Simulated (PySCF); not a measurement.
PySCF input for Be3, SMILES [Be]1[Be][Be]1, B3LYP/pcJ-2. Geometry: B3LYP-D3(BJ)/def2-TZVPD.

```python
import numpy as np
from pyscf import gto, scf, dft
from pyscf.prop.ssc import rks as ssc

mol = gto.M(
    atom='''
    Be   -1.26281599    0.00000000    0.00000000
    Be    0.63140800   -1.09363073    0.00000000
    Be    0.63140800    1.09363073    0.00000000
    ''',
    basis='pcJ-2',
    charge=0,
    spin=0,
    max_memory=1600,
    verbose=3,
)
mf = dft.RKS(mol, xc='b3lyp')
mf.grids.level = 3
mf.conv_tol = 1e-10
mf.max_cycle = 100
mf.kernel()
j = ssc.SSC(mf)
j.with_fcsd = True
j.max_cycle_cphf = 80
j.conv_tol = 1e-7
e11 = j.kernel()
```

Program output:

```
converged SCF energy = -44.0633006992124
Reduced spin-spin coupling constant K (Hz)
               #0        #1        #2
        0 Be   0.00000
        1 Be  86.53458   0.00000
        2 Be  86.39480  86.38778   0.00000
Spin-spin coupling constant J (Hz)
               #0        #1        #2
        0 Be   0.00000
        1 Be  53.31798   0.00000
        2 Be  53.23185  53.22753   0.00000
```

The run converged.
